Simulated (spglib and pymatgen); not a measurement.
# Tm2InCu2: a form to analyse

The cell below is in an arbitrary setting: basis, origin, orientation and order of atoms are not standard.

```xyz
10
Lattice="9.9730 2.5867 1.4564 3.5064 5.8172 2.8288 9.8939 1.0045 4.8080" Properties=species:S:1:pos:R:3 pbc="T T T"
Cu    20.9530     8.6273     8.5304
Cu    13.3079     2.9233     5.6574
Cu    13.3913     6.6660     7.4262
Cu    17.5300     6.5529     7.4704
In    15.4189     4.7381     6.5639
In    20.4054     6.0314     7.2921
Tm    12.7310     5.5984     4.8564
Tm     8.2130     2.8732     3.4634
Tm    15.5076     7.9958     6.0536
Tm     8.9428     6.2930     5.0949
```

Q: Determine the space group and list the independent atoms.

A: Tetragonal, point group 4/mmm, Pearson symbol tP10; the primitive cell holds 10 atoms. Sites, in one of the equivalent choices of origin:

Space group P4/mbm (No. 127); a = 7.358 Å, b = 7.358 Å, c = 3.707 Å, α = 90.00°, β = 90.00°, γ = 90.00°

```csv
atom,site,symmetry,x,y,z
Tm,4h,m.2m,0.1709,0.3291,0.5000
In,2a,4/m..,0.0000,0.0000,0.0000
Cu,4g,m.2m,0.3791,0.1209,0.0000
```

Coordinates from mp-1078916 of the Materials Project (computed, not measured). (spglib and pymatgen; tolerance 0.01 Å.)
